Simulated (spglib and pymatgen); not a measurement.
```cif
data_Co16Mg16Tb64
_chemical_formula_sum 'Tb64 Mg16 Co16'
_space_group_name_H-M_alt 'F-43m'
_space_group_IT_number 216
_space_group_name_Hall 'F -4 2 3'
_cell_length_a 13.53253
_cell_length_b 13.53253
_cell_length_c 13.53253
_cell_angle_alpha 90.000
_cell_angle_beta 90.000
_cell_angle_gamma 90.000
loop_
_atom_site_label
_atom_site_type_symbol
_atom_site_symmetry_multiplicity
_atom_site_Wyckoff_symbol
_atom_site_fract_x
_atom_site_fract_y
_atom_site_fract_z
_atom_site_occupancy
Tb1 Tb 24 f 0.00000 0.00000 0.18639 1
Tb2 Tb 24 g 0.06191 0.25000 0.25000 1
Tb3 Tb 16 e 0.65609 0.65609 0.65609 1
Mg1 Mg 16 e 0.42132 0.42132 0.42132 1
Co1 Co 16 e 0.85947 0.85947 0.85947 1
```

Problem. Compute the powder pattern for Cu Kα radiation (λ = 1.54184 Å).

Solution. Simulated powder pattern, Cu Kα, λ = 1.54184 Å (kinematic, ideal powder, no thermal factors, no anomalous dispersion; the 30 strongest lines at most, above 1 %, up to 2θ = 90°):

| 2θ (°) | d (Å) | I/Imax (%) | hkl |
|---|---|---|---|
| 11.33 | 7.813 | 18 | (111) |
| 13.08 | 6.766 | 6.5 | (200) |
| 26.34 | 3.383 | 7.5 | (400) |
| 28.76 | 3.105 | 58 | (331) |
| 29.52 | 3.026 | 2.7 | (420) |
| 32.41 | 2.762 | 67 | (422) |
| 34.44 | 2.604 | 100 | (511)+(333) |
| 37.60 | 2.392 | 28 | (440) |
| 39.39 | 2.287 | 4.5 | (531) |
| 39.97 | 2.255 | 5.8 | (600)+(442) |
| 42.24 | 2.140 | 3.4 | (620) |
| 43.87 | 2.064 | 6.6 | (533) |
| 46.49 | 1.953 | 2.1 | (444) |
| 48.01 | 1.895 | 12 | (551)+(711) |
| 48.51 | 1.877 | 5.0 | (640) |
| 51.90 | 1.762 | 9.9 | (553)+(731) |
| 55.59 | 1.653 | 20 | (733) |
| 56.04 | 1.641 | 2.1 | (644)+(820) |
| 57.81 | 1.595 | 60 | (822)+(660) |
| 59.12 | 1.563 | 14 | (555)+(751) |
| 65.84 | 1.419 | 5.6 | (931) |
| 67.86 | 1.381 | 2.8 | (844) |
| 69.06 | 1.360 | 13 | (755)+(933) |
| 71.04 | 1.327 | 10 | (10 2 0)+(862) |
| 72.21 | 1.308 | 9.9 | (951)+(773) |
| 83.27 | 1.160 | 3.4 | (10 6 0)+(866) |
| 84.39 | 1.148 | 11 | (973)+(11 3 3) |
| 86.25 | 1.128 | 11 | (884)+(12 0 0) |
| 87.37 | 1.116 | 18 | (11 5 1)+(777) |
| 89.23 | 1.098 | 16 | (10 6 4)+(12 2 2) |

The structure is the DFT-relaxed one (GGA, GGA+U or r2SCAN) of Materials Project entry mp-1208464. (spglib and pymatgen; tolerance 0.01 Å.)
